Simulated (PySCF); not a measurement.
Gas-phase reaction: SiH2ClNH2 + H → H3SiNH2 + Cl

Energies from PySCF, thermal terms from the rigid-rotor harmonic-oscillator model, ideal gas at 1 bar. † marks an energy on the PBE0/def2-TZVP geometry and frequencies. CCSD(T) freezes the core. Open shells (unrestricted): H (multiplicity 2), Cl (multiplicity 2, electronic degeneracy 6); the rest are closed-shell singlets. Spin-orbit splitting is ignored; it lowers the true energy and changes the entropy of Cl. SiH2ClNH2, H3SiNH2: computed as isolated molecules; such fragments, hydroxides, amides, oligomers or adducts are transient or little studied in the gas. CCSD(T) isn't extrapolated to the basis-set limit; its ΔH°(298 K) is 69.0 kJ in def2-SVP and 86.4 kJ in def2-TZVPP. The harmonic model lacks anharmonicity and excited electronic states, which grow with temperature; levels with a mode under 35 cm⁻¹ are left out. Internal rotation in SiH2ClNH2, H3SiNH2 is treated as a harmonic vibration of one conformer, which makes the entropy rough.

ΔH° and ΔS° at 298 K: BLYP/def2-TZVP† 79 kJ, 24 J/K; CCSD(T)/def2-TZVPP† 86 kJ, 24 J/K; HF/def2-TZVP† 66 kJ, 24 J/K.

**Question.** With the heat capacities included, give log10 K (1 bar) at 600, 1200, 1800, 2000, 2500 K from BLYP/def2-TZVP†, CCSD(T)/def2-TZVPP†, HF/def2-TZVP†.

**Answer.** 
```
T (K)  BLYP/def2-TZVP†  CCSD(T)/def2-TZVPP†  HF/def2-TZVP†
-----  ---------------  -------------------  -------------
600               -5.8                 -6.4           -4.6
1200              -2.5                 -2.8           -1.9
1800              -1.5                 -1.7           -1.1
2000              -1.3                 -1.5           -0.9
2500              -0.9                 -1.1           -0.6
```
